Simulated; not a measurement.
Unnamed-code run on GaN (P6_3mc, 4 atoms in the cell): self-consistent single point.

Level of theory: HSE06, default PAW files made with PBE (plane waves; the unnamed code).

```xyz
4
Lattice="3.1401 0.0000 0.0000 -1.5701 2.7194 0.0000 0.0000 0.0000 5.1129" Properties=species:S:1:pos:R:3 pbc="T T T"
Ga     1.5701     0.9065     2.5518
Ga     0.0000     1.8130     5.1082
N      1.5701     0.9065     4.4785
N      0.0000     1.8130     1.9220
```

Reference input (self-consistent single point, DFT, HSE06, plane waves, default PAW files made with PBE): basis.ecutwfc = 420 eV; kpoints.mp_grid.grid = 7 7 3; hamiltonian.xc = hse06; hamiltonian.pseudopotentials = {kind: paw} (the program's default PAW files); scf.occupations.method = fixed. This run's input differs from it in these lines:

Input for the unnamed code:
```diff
@@ -11,3 +11,3 @@
 basis:
-  ecutwfc: 420.0 eV
+  ecutwfc: 250.0 eV
 kpoints:
```

Log, with long lists cut:

```
   [... inner SCF lines left out ...]
SCF 1 stopped early in 5 iterations: F = -8330.953217 eV  dr2 = 2.61e-5
Functional: x = pbe(κ = 0.804, μ = 0.2195149727645171) + 0.25 (exact − pbe) at short range (hse, ω = 0.20786987370883472 Å⁻¹), c = pbe(β = 0.06672455060314922); HSE06 as pw.x's `hse` composes it (authors' and Libxc's form: `xc: wpbeh`)
Exchange kernel: α = 0.2500, screened, ω = 0.2079 Å⁻¹, Wigner–Seitz truncation, v(0) = 1040.8691 eV·Å³, q-mesh 7×7×3, nearest image of the exchange supercell L = 15.34 Å, pair-density grid 15×15×24, without the augmentation charges, whose exchange [...]
SCF 2 stopped early in 5 iterations: F = -8332.174685 eV  dr2 = 3.70e-6
hybrid outer 1: dexx = +1.623e-2 eV, tail = 1.02e-4 eV
Exchange kernel: α = 0.2500, screened, ω = 0.2079 Å⁻¹, Wigner–Seitz truncation, v(0) = 1040.8691 eV·Å³, q-mesh 7×7×3, nearest image of the exchange supercell L = 15.34 Å, pair-density grid 15×15×24, without the augmentation charges, whose exchange [...]
SCF 3 converged in 5 iterations: F = -8332.175043 eV  dr2 = 2.06e-10
hybrid outer 2: dexx = +7.631e-7 eV, tail = 2.87e-8 eV, Δε = 5.17e-3 eV (about 1.40e-4 eV left of the loop's levels), ΔF = 2.16e-3 eV/Å (tail 6.87e-4)
hybrid SCF converged: 2 outer / 10 inner (+5 warm-up), last move |dexx| = 7.63e-7 eV, tail = 2.87e-8 eV
Stability not checked (fock_operator)
Free energy (F): -8332.175043 eV
Frozen-core exchange: fock
Internal energy: -8332.175043 eV  (E = F + TS)
E sigma→0 (E₀):  -8332.175043 eV
Fermi energy:    9.667826 eV
--- Forces (eV/Å), atoms counted from 1 ---
  atom   1  Ga     0.00000000     0.00000000     0.00612390
  atom   2  Ga    -0.00000000    -0.00000000     0.00612390
  atom   3  N      0.00000000     0.00000000    -0.00610296
  atom   4  N     -0.00000000    -0.00000000    -0.00610296
--- Stress (GPa, compression-positive) ---
       23.853516       0.000000       0.000000
        0.000000      23.853516       0.000000
        0.000000       0.000000      21.416749
  P = ⅓ Tr σ = 23.0413 GPa (230.413 kbar)
  The stress holds the Pulay correction. Without it, at fixed plane waves, as pw.x and ABINIT print it: P = -84.5107 GPa
```

The run converged, with 15 iterations in all over 3 SCF loops. Against the reference run the free energy goes up by 1.15 eV/atom, the pressure goes from 8.84 to 23.04 GPa, the largest force moves little (0.003 to 0.006 eV/Å) and the gap on the mesh goes from 3.511 to 3.187 eV.

The starting cell comes from a database of computed structures (which also holds hypothetical and non-ambient phases and stackings), without a prior relaxation at this level. Its lattice was rescaled by a random factor within 2.5 % of one. The unnamed code's pressure includes its estimate of the finite-basis (Pulay) stress. Without the estimate this run gives -84.51 GPa. The cutoff lies below the one recommended for these files.

Cost on one core of a shared machine: roughly 40 s.
